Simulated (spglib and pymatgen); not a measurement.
# Cs₂HgSbI₆ structure problem

Space group Fm-3m (No. 225); a = b = c = 12.3830 Å, α = β = γ = 90.00°

| atom | site | symmetry | x | y | z |
|---|---|---|---|---|---|
| Cs | 8c | -43m | 0.2500 | 0.2500 | 0.2500 |
| Hg | 4b | m-3m | 0.5000 | 0.5000 | 0.5000 |
| Sb | 4a | m-3m | 0.0000 | 0.0000 | 0.0000 |
| I | 24e | 4m.m | 0.0000 | 0.0000 | 0.2456 |

Q: Which lines does a powder of this crystal give with Co Kα radiation (λ = 1.79026 Å)?

A: Simulated powder pattern, Co Kα, λ = 1.79026 Å (kinematic, ideal powder, no thermal factors, no anomalous dispersion; the 30 strongest lines at most, above 1 %, up to 2θ = 90°):

| 2θ (°) | d (Å) | I/Imax (%) | hkl |
|---|---|---|---|
| 14.39 | 7.149 | 1.5 | (111) |
| 16.63 | 6.191 | 29 | (200) |
| 23.60 | 4.378 | 29 | (220) |
| 27.74 | 3.734 | 2.6 | (311) |
| 29.00 | 3.575 | 53 | (222) |
| 33.61 | 3.096 | 100 | (400) |
| 36.73 | 2.841 | 2.3 | (331) |
| 37.72 | 2.769 | 16 | (420) |
| 41.48 | 2.528 | 14 | (422) |
| 48.27 | 2.189 | 73 | (440) |
| 51.41 | 2.064 | 8.5 | (442)+(600) |
| 54.41 | 1.958 | 6.6 | (620) |
| 57.31 | 1.867 | 23 | (622) |
| 60.11 | 1.787 | 26 | (444) |
| 62.84 | 1.717 | 3.9 | (640) |
| 65.50 | 1.655 | 7.7 | (642) |
| 67.46 | 1.612 | 1.4 | (731)+(553) |
| 70.66 | 1.548 | 12 | (800) |
| 73.18 | 1.502 | 5.0 | (644)+(820) |
| 75.67 | 1.459 | 3.8 | (822)+(660) |
| 78.13 | 1.420 | 9.6 | (662) |
| 80.56 | 1.384 | 35 | (840) |
| 82.99 | 1.351 | 3.6 | (842) |
| 85.39 | 1.320 | 2.0 | (664) |

Structure: Materials Project mp-1113295, relaxed with DFT. Worked out with spglib and pymatgen to 0.01 Å.
